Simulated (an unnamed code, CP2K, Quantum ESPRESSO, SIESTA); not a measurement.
## LaAlNi4 (P1, 6 atoms in the cell) computed with different codes at matched settings

Self-consistent single point.

```
CELL_PARAMETERS angstrom
      2.57526    -4.22438     0.00000
      2.57526     4.22438     0.00000
      0.00000     0.00000     4.02643
ATOMIC_POSITIONS crystal
  La 0.49993 0.50158 0.99570
  Al 0.00249 0.99950 0.50982
  Ni 0.17181 0.84093 0.00498
  Ni 0.82534 0.17094 0.99578
  Ni 0.00337 0.49930 0.50045
  Ni 0.49706 0.98776 0.49328
```

All programs got the same cell, k-point mesh and kind of occupations (in the unnamed code's words: kpoints.mp_grid.grid = 4 4 4; scf.occupations.method = gaussian; scf.occupations.width = 0.2 eV); potentials, basis and cutoffs are each program's usual ones.

```json
[
 {"code": "CP2K", "model": "PBEsol, GPW, DZVP-MOLOPT-SR-GTH basis, GTH-PBE potentials (GTH_POTENTIALS)", "pressure (GPa)": "-0.79", "largest force (eV/Å)": "0.429", "k-points": "36", "cutoff": "grid 600 Ry"},
 {"code": "Quantum ESPRESSO", "model": "PBEsol, GBRV 1.5 ultrasoft (PBESOL) pseudopotentials", "pressure (GPa)": "-2.02", "largest force (eV/Å)": "0.419", "k-points": "36", "cutoff": "50 Ry"},
 {"code": "unnamed code", "model": "PBEsol, default PAW files made with PBE", "pressure (GPa)": "-2.16", "largest force (eV/Å)": "0.417", "k-points": "36", "cutoff": "default"},
 {"code": "SIESTA", "model": "GGA PBEsol, numerical atomic orbitals DZP, PseudoDojo PBEsol standard norm-conserving potentials (rewritten from UPF to PSML)", "pressure (GPa)": "-0.87", "largest force (eV/Å)": "0.399", "k-points": "44", "cutoff": "grid 300 Ry"}
]
```

Size of the force on each atom (eV/Å): Sizes of forces hide their directions.

| code | La1 | Al2 | Ni3 | Ni4 | Ni5 | Ni6 |
|---|---|---|---|---|---|---|
| CP2K | 0.127 | 0.429 | 0.286 | 0.326 | 0.105 | 0.391 |
| Quantum ESPRESSO | 0.121 | 0.419 | 0.307 | 0.256 | 0.086 | 0.318 |
| unnamed code | 0.120 | 0.417 | 0.311 | 0.248 | 0.085 | 0.316 |
| SIESTA | 0.102 | 0.399 | 0.368 | 0.261 | 0.131 | 0.352 |

The spread over the programs that give each value: pressure within 1.37 GPa; largest force within 0.030 eV/Å.

The starting cell comes from a database of computed structures (which also holds hypothetical and non-ambient phases and stackings), without a prior relaxation at this level. Its atoms were displaced at random from the sites of space group no. 65. On the unnamed code's run: Spin polarisation is off. Without a gap this mesh is coarse (it stands for a supercell whose shortest vector is 16 Å).

Problem. Why do the programs differ, and what cannot be compared?

Solution. Differences of this kind can come from the potentials, where these differ, and from what each basis and cutoff leave unconverged. The zero of total energies and Fermi levels follows the potentials and each program's conventions, so they are not compared here. CP2K and SIESTA use small atom-centred bases, whose incompleteness enters pressures, forces and empty levels differently from a plane-wave cutoff. The unnamed code's pressure is given at a fixed set of plane waves, as the other plane-wave codes print theirs; with its correction for the finite basis it is -2.12 GPa. The programs reduce the same mesh by symmetry to different extents, which changes the work and not the result. In the pressure, CP2K (by 1.30) and SIESTA (by 1.22) lie more than 1 GPa from the median of the plane-wave programs. In the force vectors, CP2K (by 0.107) and SIESTA (by 0.083) lie more than 0.08 eV/Å from the median of the plane-wave programs.

The shared mesh is coarse (it stands for a supercell whose shortest vector is 16 Å), so the values are not converged in it.

Left out of this page: ABINIT (stopped by limits of time or memory); Elk (failed or unconverged); FLEUR (not drawn, or without a comparable value).

The unnamed code is a first-principles code.

Keys are those of the unnamed code.
